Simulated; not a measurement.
Band structure of KCl (P1, 2 atoms in the cell).

```xyz
2
Lattice="0.0000 3.1419 3.1419 3.1419 0.0000 3.1419 3.1419 3.1419 0.0000" Properties=species:S:1:pos:R:3 pbc="T T T"
K     -0.0020    -0.0037    -0.0041
Cl     3.1439     3.1456     3.1460
```

Level of theory: PBE (plane waves, PAW).

Settings: basis.ecutwfc = 30.9 Ry; kpoints.mp_grid.grid = 5 5 5; hamiltonian.xc = pbe; hamiltonian.pseudopotentials = {kind: paw} (the program's default PAW files); scf.occupations.method = fixed; kpoints.band_path.npoints = 8.

The starting cell comes from a database of computed structures (which also holds hypothetical and non-ambient phases and stackings), without a prior relaxation at this level. Its atoms were displaced at random from the sites of space group no. 225.

### Question
Predict the gap along the standard path and the places of the band edges.

### Answer
The gap along the path is 5.20 eV, direct at Γ to within 0.01 eV.

Levels in eV from the top of the valence band on the path, bands 5 to 11:
```csv
point,5,6,7,8,9,10,11
Γ,-10.64,0.00,0.00,0.00,5.20,8.37,8.37
X,-10.70,-0.66,-0.22,-0.22,6.52,8.36,10.09
W,-10.55,-0.49,-0.47,-0.47,8.03,8.03,9.46
K,-10.59,-0.56,-0.55,-0.29,7.27,9.08,9.33
L,-10.40,-1.06,-0.33,-0.33,7.59,8.62,10.51
U,-10.59,-0.56,-0.55,-0.29,7.27,9.08,9.33
```

Keys are those of the program.
